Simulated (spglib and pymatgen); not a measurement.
Space group P-1 (No. 2); a = 5.3039 Å, b = 8.0627 Å, c = 8.3464 Å, α = 63.40°, β = 73.81°, γ = 86.40°

```json
[
 {"atom": "Eu", "site": "2i", "symmetry": "1", "x": "0.0910", "y": "0.2540", "z": "0.0101"},
 {"atom": "Co", "site": "1b", "symmetry": "-1", "x": "0.0000", "y": "0.0000", "z": "0.5000"},
 {"atom": "Te", "site": "2i", "symmetry": "1", "x": "0.5205", "y": "0.2652", "z": "0.3543"},
 {"atom": "S", "site": "2i", "symmetry": "1", "x": "0.2295", "y": "0.7542", "z": "0.2555"},
 {"atom": "O", "site": "2i", "symmetry": "1", "x": "0.0926", "y": "0.5937", "z": "0.2658"},
 {"atom": "O", "site": "2i", "symmetry": "1", "x": "0.1227", "y": "0.7768", "z": "0.4297"},
 {"atom": "O", "site": "2i", "symmetry": "1", "x": "0.5150", "y": "0.7282", "z": "0.2296"},
 {"atom": "O", "site": "2i", "symmetry": "1", "x": "0.1816", "y": "0.9218", "z": "0.0914"},
 {"atom": "O", "site": "2i", "symmetry": "1", "x": "0.7328", "y": "0.4270", "z": "0.1142"},
 {"atom": "O", "site": "2i", "symmetry": "1", "x": "0.2682", "y": "0.1735", "z": "0.2789"},
 {"atom": "O", "site": "2i", "symmetry": "1", "x": "0.7526", "y": "0.0677", "z": "0.3524"}
]
```

Problem. Decompose the zone-centre vibrations into irreducible representations and say which are IR or Raman active.

Solution. Point group -1, 21 atoms in the primitive cell, 63 modes. Γ = 30Ag + 33Au. Acoustic: 3Au. IR active: 30Au. Raman active: 30Ag. Silent: none. (Labels as in phonopy's character tables, standard setting.)

Coordinates from mp-1190438 of the Materials Project (computed, not measured). Analysis: spglib and pymatgen, 0.01 Å.
